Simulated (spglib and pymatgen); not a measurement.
Space group P6₃/mmc (No. 194); a = b = 3.3355 Å, c = 5.5091 Å, α = β = 90.00°, γ = 120.00°

```csv
atom,site,symmetry,x,y,z
In,2c,-6m2,0.3333,0.6667,0.2500
```

In the conventional cell, repeated periodically, the In atom at (0.3333, 0.6667, 0.2500) of the first cell is replaced by Sc; no atom relaxes.

Question: Which space group has the crystal after this change?

Answer: Hexagonal, point group -6m2 (order 12, from 24), Pearson symbol hP2. Sites in one of the equivalent settings:

Space group P-6m2 (No. 187); a = b = 3.335 Å, c = 5.509 Å, α = β = 90.00°, γ = 120.00°

```tsv
atom	site	symmetry	x	y	z
Sc	1c	-6m2	0.3333	0.6667	0.0000
In	1f	-6m2	0.6667	0.3333	0.5000
```

Structure: Materials Project mp-973111, relaxed with DFT. Worked out with spglib and pymatgen to 0.01 Å.
